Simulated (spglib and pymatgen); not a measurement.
Space group C2/c (No. 15); a = 15.8882 Å, b = 7.8080 Å, c = 11.0053 Å, α = γ = 90.00°, β = 97.60°

```json
[
 {"atom": "Pr", "site": "8f", "symmetry": "1", "x": "0.1962", "y": "0.1219", "z": "0.1839"},
 {"atom": "Pr", "site": "4e", "symmetry": "2", "x": "0.0000", "y": "0.6102", "z": "0.2500"},
 {"atom": "Si", "site": "8f", "symmetry": "1", "x": "0.1598", "y": "0.5343", "z": "0.0297"},
 {"atom": "S", "site": "8f", "symmetry": "1", "x": "0.0667", "y": "0.3444", "z": "0.0473"},
 {"atom": "S", "site": "8f", "symmetry": "1", "x": "0.2830", "y": "0.4285", "z": "0.0853"},
 {"atom": "S", "site": "8f", "symmetry": "1", "x": "0.3543", "y": "0.2476", "z": "0.3552"},
 {"atom": "S", "site": "8f", "symmetry": "1", "x": "0.1484", "y": "0.4060", "z": "0.3397"},
 {"atom": "Br", "site": "4e", "symmetry": "2", "x": "0.0000", "y": "0.0046", "z": "0.2500"}
]
```

Primitive lattice vectors (Å):
```
 7.9441  -3.9040   0.0000
 7.9441   3.9040   0.0000
-1.4551   0.0000  10.9086
```

Question: Compute the reciprocal basis b1, b2, b3 (a_i·b_j = 2π δ_ij).

Answer: rows in 1/Å:
```
 0.3955  -0.8047   0.0528
 0.3955   0.8047   0.0528
 0.0000   0.0000   0.5760
```

Zone volume 0.3666 Å⁻³.

Question: Reduce the Γ-centred 4×4×2 Monkhorst–Pack mesh by symmetry and time reversal: how many points are left?

Answer: 14 of 32.

Structure: Materials Project mp-560468, relaxed with DFT. Worked out with spglib and pymatgen to 0.01 Å.
